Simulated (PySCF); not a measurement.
Constitutional and geometric isomers with formula C2H3NO2. Gas-phase values, no solvent. One relaxed conformer stands for each flexible species; it need not be the lowest. Strings in code marks are SMILES.

The LUMO from two functionals at the same geometries (PBE0-D4/def2-TZVP), both in PySCF: PBE-D3(BJ)/def2-TZVP and B3LYP-D3(BJ)/def2-TZVP. B3LYP has the VWN-RPA correlation part, as in Gaussian. 

```
species                                                    PBE-D3(BJ)/def2-TZVP (eV)  B3LYP-D3(BJ)/def2-TZVP (eV)
---------------------------------------------------------  -------------------------  ---------------------------
`NC(O)=C=O`                                                                    -2.10                        -1.29
`C(NC=O)=O` (O–C–N–C torsion 0°, C–N–C–O torsion 0°)                           -2.40                        -1.56
`[H]/N=C/OC=O` (N–C–O–C torsion 180°, C–O–C–O torsion 0°)                      -2.24                        -1.39
`C=NC(=O)O` (C–N–C–O torsion 65°, O–C–O–H torsion 0°)                          -2.55                        -1.72
`N#COCO`                                                                       -0.63                        -0.08
`O=C/N=C/O` (O–C–N–C torsion 34°, N–C–O–H torsion 2°)                          -2.49                        -1.71
```

Over these rows, drawn at random from the members with no instability flagged (it was tested for open shells, ions and some series alone), PBE minus B3LYP-D3(BJ): mean -0.78 eV, from -0.85 eV to -0.55 eV.
